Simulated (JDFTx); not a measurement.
| Property | Result |
|---|---|
| surface | AlOs(100), Os outermost, slab composition Al2Os3 |
| bulk | AlOs, Pm-3m, lattice of mp-875 (not re-optimised) |
| slab | 5 atoms in 5 planes, 1x1, 5.8 Å between the outermost planes |
| in-plane cell | 2.998 × 2.998 Å, 8.99 Å² |
| cell height | 22.0 Å |
| sampling | 8×8×1 k mesh, Fermi smearing 0.01 Ha, no spin polarisation |

Whether this polymorph is the ambient one wasn't checked.

Profiles through the double layer of this slab, charged, in linear PCM (GLSSA13), water, 2 M KCl; PBE, GBRV ultrasoft potentials, plane waves to 20/100 Ha, a modified build of JDFTx. z is the height above the outermost atoms, φ the plane-averaged electrostatic potential energy of an electron (zero in the bulk liquid), ρ_b the bound charge of solvent and ions, s the cavity shape function (0 in the solid, 1 in the liquid).

```tsv
z (Å)	n (e/Å³)	s	φ (eV)	ρ_b (10⁻³ e/Å³)
0.98	0.1772	0.00	-2.168	0.00
1.44	0.0525	0.00	-0.440	0.19
1.90	0.0179	0.00	0.103	3.81
2.36	0.0063	0.06	0.060	7.21
2.82	0.0023	0.55	0.036	3.04
3.27	0.0009	0.96	0.028	1.03
3.73	0.0003	1.00	0.023	0.39
4.19	0.0001	1.00	0.019	0.16
4.65	0.0000	1.00	0.015	0.07
5.11	0.0000	1.00	0.012	0.03
5.57	0.0000	1.00	0.010	0.02
6.02	0.0000	1.00	0.008	0.01
6.48	0.0000	1.00	0.006	0.01
6.94	0.0000	1.00	0.005	0.01
7.40	0.0000	1.00	0.004	0.01
7.86	0.0000	1.00	0.003	0.00
```

Task: Is the electrode positively or negatively charged, and roughly by how much?

Result: Negatively: σ = -11.8 μC/cm² per face. The liquid's bound charge is of the opposite sign overall, and far from the surface φ decays with the screening length (2.1 Å).
